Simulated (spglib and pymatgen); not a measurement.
## MnBr$_{2}$ structure problem

```
CELL_PARAMETERS angstrom
      0.00000     5.48053     5.48053
      5.48053     0.00000     5.48053
      5.48053     5.48053     0.00000
ATOMIC_POSITIONS crystal
  Mn 0.62500 0.62500 0.12500
  Mn 0.62500 0.12500 0.62500
  Mn 0.62500 0.62500 0.62500
  Mn 0.12500 0.62500 0.62500
  Br 0.37909 0.86273 0.37909
  Br 0.87091 0.87091 0.87091
  Br 0.86273 0.37909 0.37909
  Br 0.87091 0.87091 0.38727
  Br 0.37909 0.37909 0.86273
  Br 0.38727 0.87091 0.87091
  Br 0.37909 0.37909 0.37909
  Br 0.87091 0.38727 0.87091
```

Task: Give the reciprocal lattice vectors (with 2π) and the volume of the Brillouin zone.

Result: rows in 1/Å:
```
-0.5732   0.5732   0.5732
 0.5732  -0.5732   0.5732
 0.5732   0.5732  -0.5732
```

Zone volume 0.7534 Å⁻³.

Task: How many irreducible k-points remain of a Γ-centred 4×4×4 mesh, with time reversal?

Result: 8 of 64.

Coordinates from mp-571084 of the Materials Project (computed, not measured). Worked out with spglib and pymatgen to 0.01 Å.
